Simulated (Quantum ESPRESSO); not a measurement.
Field gradients of Ca$_{4}$SeS$_{3}$ from the PAW reconstruction of the field gradient on a scalar-relativistic PBE ground state (a modified build of Quantum ESPRESSO, JTH datasets), 20 Ha, k-mesh 4×4×4 through Γ:

```xyz
8
Lattice="5.7715 0.0000 0.0000 0.0000 5.7715 0.0000 0.0000 0.0000 5.7715" Properties=species:S:1:pos:R:3 pbc="T T T"
Ca     0.0000     0.0000     0.0000
Se     2.8857     0.0000     0.0000
Ca     0.0000     2.8857     2.8857
S      2.8857     2.8857     2.8857
Ca     2.8857     0.0000     2.8857
S      0.0000     0.0000     2.8857
Ca     2.8857     2.8857     0.0000
S      0.0000     2.8857     0.0000
```
The cell was made here from a computed Materials Project entry: one of 4 S replaced by Se, cell and atoms relaxed (PBE without dispersion, pw.x of Quantum ESPRESSO, symmetry kept). The parent is CaS in Fm-3m; whether this form has been observed was not checked. The swapped cell is a model, not a known phase. Stability against distortions was not tested.

Vzz is the sum of three terms, each taken along its main axis: the smooth valence density, the ions (nucleus and frozen core) with the augmentation charges of all other spheres, and the all-electron minus smooth density in the atom's own sphere. The split hangs on the datasets.  Cores are frozen. Ca had no test against all-electron runs.

| site | smooth valence density | ions and other spheres | own sphere | Vzz (a.u.) |
|---|---|---|---|---|
| Ca1 (atoms 1, 5, 7) | 0.008 | -0.005 | (withheld) | (withheld) |

Q: Fill in the missing entries.

A: 
- Ca1 (atoms 1, 5, 7), own sphere: -0.041
- Ca1 (atoms 1, 5, 7), Vzz (a.u.): -0.038
